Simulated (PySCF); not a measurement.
Ge(Br)4, Br₄Ge, SMILES [Ge]([Br])([Br])([Br])[Br], singlet (PBE0/def2-SVP optimised geometry):

```
5

Br    -1.522    -2.154    -1.867
Ge    -0.762    -1.077     0.000
Br    -1.523     1.077     0.000
Br    -1.524    -2.155     1.865
Br     1.523    -1.077     0.000
```

Calculation: PySCF with PBE0/def2-TZVP.

Task: What are the frontier orbital energies and the dipole moment?

Result: HOMO-2 -8.80 eV, HOMO-1 -8.80 eV, HOMO -8.80 eV, LUMO -2.91 eV, LUMO+1 -0.32 eV; dipole moment 0.00 D.

On the same geometry PBE/def2-TZVP run with PySCF gives HOMO-2 -7.49 eV, HOMO-1 -7.49 eV, HOMO -7.49 eV, LUMO -3.75 eV, LUMO+1 -1.16 eV; dipole moment 0.00 D.

Meta-Löwdin charges at PBE0/def2-TZVP: Br1 -0.19, Ge2 0.77, Br3 -0.19, Br4 -0.19, Br5 -0.19.
